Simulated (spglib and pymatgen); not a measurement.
This cell was written in a non-standard basis with a shifted origin.

```
MnMoH2SeO7
1.0
   -3.29913    -1.89647    -3.41525
  -10.91528     0.61838     0.99986
    5.44526     2.25691    -9.13691
H Mn Mo O Se
4 2 2 14 2
Direct
  0.00376   0.67883   0.54657
  0.84706   0.15953   0.17907
  0.24586   0.68653   0.43767
  0.08916   0.16723   0.07017
  0.04646   0.92303   0.80837
  0.04646   0.92303   0.30837
  0.05506   0.61643   0.90087
  0.03786   0.22963   0.71587
  0.59916   0.18113   0.34097
  0.11856   0.38753   0.89597
  0.13506   0.71983   0.54937
  0.75706   0.24363   0.62027
  0.95786   0.12623   0.06737
  0.51166   0.86313   0.14137
  0.03926   0.11013   0.77577
  0.05366   0.73593   0.84097
  0.33586   0.60243   0.99647
  0.97436   0.45853   0.72077
  0.31866   0.21993   0.02587
  0.58126   0.98293   0.47537
  0.49376   0.66493   0.27577
  0.77426   0.62613   0.59087
  0.02956   0.47833   0.11817
  0.06336   0.36773   0.49857
```

**Question.** Find the space group, the conventional cell and the occupied Wyckoff positions.

**Answer.** Triclinic, point group -1, Pearson symbol aP24; the primitive cell holds 24 atoms. Sites, in one of the equivalent choices of origin:

Space group P-1 (No. 2); a = 5.113 Å, b = 6.888 Å, c = 9.156 Å, α = 92.19°, β = 96.47°, γ = 109.76°

| atom | site | symmetry | x | y | z |
|---|---|---|---|---|---|
| Mn | 1a | -1 | 0.0000 | 0.0000 | 0.0000 |
| Mn | 1h | -1 | 0.5000 | 0.5000 | 0.5000 |
| H | 2i | 1 | 0.4078 | 0.3707 | 0.1342 |
| H | 2i | 1 | 0.5487 | 0.2618 | 0.0176 |
| Mo | 2i | 1 | 0.7945 | 0.0925 | 0.3991 |
| Se | 2i | 1 | 0.1518 | 0.6902 | 0.2455 |
| O | 2i | 1 | 0.3736 | 0.2590 | 0.0558 |
| O | 2i | 1 | 0.2134 | 0.7825 | 0.0794 |
| O | 2i | 1 | 0.3434 | 0.5326 | 0.2745 |
| O | 2i | 1 | 0.6242 | 0.0876 | 0.6231 |
| O | 2i | 1 | 0.7383 | 0.3330 | 0.3929 |
| O | 2i | 1 | 0.1569 | 0.1881 | 0.5087 |
| O | 2i | 1 | 0.8527 | 0.0326 | 0.2197 |

Structure: Materials Project mp-1192298, relaxed with DFT. (spglib and pymatgen; tolerance 0.01 Å.)
